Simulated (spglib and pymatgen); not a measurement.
## SmIn2Ni9 structure problem

```yaml
crystal:
  lattice:
    - [8.17154, 0.00000, 0.00000]
    - [0.00000, 8.17154, 0.00000]
    - [0.00000, 0.00000, 4.84627]
  atoms:
    - { symbol: Sm, position: [0.50000, 0.50000, 0.00000] }
    - { symbol: Sm, position: [0.00000, 0.00000, 0.00000] }
    - { symbol: In, position: [0.12432, 0.62432, 0.00000] }
    - { symbol: In, position: [0.87568, 0.37568, 0.00000] }
    - { symbol: In, position: [0.37568, 0.12432, 0.00000] }
    - { symbol: In, position: [0.62432, 0.87568, 0.00000] }
    - { symbol: Ni, position: [0.00000, 0.50000, 0.50000] }
    - { symbol: Ni, position: [0.50000, 0.00000, 0.50000] }
    - { symbol: Ni, position: [0.56521, 0.70793, 0.50000] }
    - { symbol: Ni, position: [0.43479, 0.29207, 0.50000] }
    - { symbol: Ni, position: [0.29207, 0.56521, 0.50000] }
    - { symbol: Ni, position: [0.70793, 0.43479, 0.50000] }
    - { symbol: Ni, position: [0.06521, 0.79207, 0.50000] }
    - { symbol: Ni, position: [0.93479, 0.20793, 0.50000] }
    - { symbol: Ni, position: [0.79207, 0.93479, 0.50000] }
    - { symbol: Ni, position: [0.20793, 0.06521, 0.50000] }
    - { symbol: Ni, position: [0.32364, 0.82364, 0.74725] }
    - { symbol: Ni, position: [0.67636, 0.17636, 0.25275] }
    - { symbol: Ni, position: [0.17636, 0.32364, 0.74725] }
    - { symbol: Ni, position: [0.82364, 0.67636, 0.25275] }
    - { symbol: Ni, position: [0.67636, 0.17636, 0.74725] }
    - { symbol: Ni, position: [0.32364, 0.82364, 0.25275] }
    - { symbol: Ni, position: [0.82364, 0.67636, 0.74725] }
    - { symbol: Ni, position: [0.17636, 0.32364, 0.25275] }
```

Compute the reciprocal basis b1, b2, b3 (a_i·b_j = 2π δ_ij).

rows in 1/Å:
```
0.7689  0.0000  0.0000
0.0000  0.7689  0.0000
0.0000  0.0000  1.2965
```

Zone volume 0.7665 Å⁻³.

Reduce the Γ-centred 3×3×5 Monkhorst–Pack mesh by symmetry and time reversal: how many points are left?

9 of 45.

Structure: Materials Project mp-1191123, relaxed with DFT. (spglib and pymatgen; tolerance 0.01 Å.)
